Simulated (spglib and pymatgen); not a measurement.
Space group P2₁/m (No. 11); a = 4.5005 Å, b = 5.0775 Å, c = 8.5642 Å, α = γ = 90.00°, β = 100.88°

```csv
atom,site,symmetry,x,y,z
Ta,2e,m,0.6125,0.2500,0.3782
Ta,2e,m,0.2105,0.7500,0.1275
Ni,4f,1,0.7058,0.0013,0.1232
Ni,4f,1,0.1141,0.0026,0.3733
Ni,2e,m,0.2021,0.2500,0.1266
Ni,2e,m,0.3658,0.2500,0.6238
```

**Question.** How many optical modes are there at Γ, of which symmetry, and which show in IR and Raman spectra?

**Answer.** Point group 2/m, 16 atoms in the primitive cell, 48 modes. Γ = 14Ag + 10Bg + 10Au + 14Bu. Acoustic: Au + 2Bu. IR active: 9Au + 12Bu. Raman active: 14Ag + 10Bg. Silent: none. (Labels as in phonopy's character tables, standard setting.)

**Question.** Which tensor components does the point group allow?

**Answer.** 
```
Item                                                                                                         Value
------------------------  ----------------------------------------------------------------------------------------
Point group                                                                                                    2/m
Centre of inversion                                                                                            yes
Chiral (Sohncke) group                                                                                          no
Spontaneous polarisation                                                                                 forbidden
Dielectric tensor                                                       4 independent; non-zero ε11, ε22, ε33, ε13
Piezoelectric tensor                                                                                      all zero
Elastic tensor            13 independent; non-zero C11, C12, C13, C15, C22, C23, C25, C33, C35, C44, C46, C55, C66
```

(Cartesian frame: b along y, a along x; Voigt indices.)

Coordinates from mp-569776 of the Materials Project (computed, not measured). Analysis: spglib and pymatgen, 0.01 Å.
